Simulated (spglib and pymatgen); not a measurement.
A powder of Pr2Ga5Au3 is tetragonal.

Simulated powder pattern, Cu Kα, λ = 1.54184 Å (kinematic, ideal powder, no thermal factors, no anomalous dispersion; the 18 strongest lines at most, above 1 %, up to 2θ = 90°):

```csv
2θ (°),I/Imax (%)
21.97,15
26.46,27
28.82,22
30.07,22
32.67,80
33.56,100
41.21,81
45.17,37
47.88,37
49.64,10
53.55,40
59.70,27
60.59,12
64.98,29
70.25,23
77.90,15
84.34,11
86.12,19
```

Assign Miller indices and find the cell.

Centring P, a = b = 4.381 Å, c = 10.541 Å, α = β = γ = 90.00°. Lines: 21.97° (101), 26.46° (102), 28.82° (110), 30.07° (111), 32.67° (103), 33.56° (112), 41.21° (200), 45.17° (114), 47.88° (105), 49.64° (212), 53.55° (213), 59.70° (220), 60.59° (116), 64.98° (215), 70.25° (312), 77.90° (314), 84.34° (323), 86.12° (208). The structure behind the pattern has space group P-4m2 (No. 115); the lines alone need not fix it.

The structure is the DFT-relaxed one (GGA, GGA+U or r2SCAN) of Materials Project entry mp-1219847. Worked out with spglib and pymatgen to 0.01 Å.
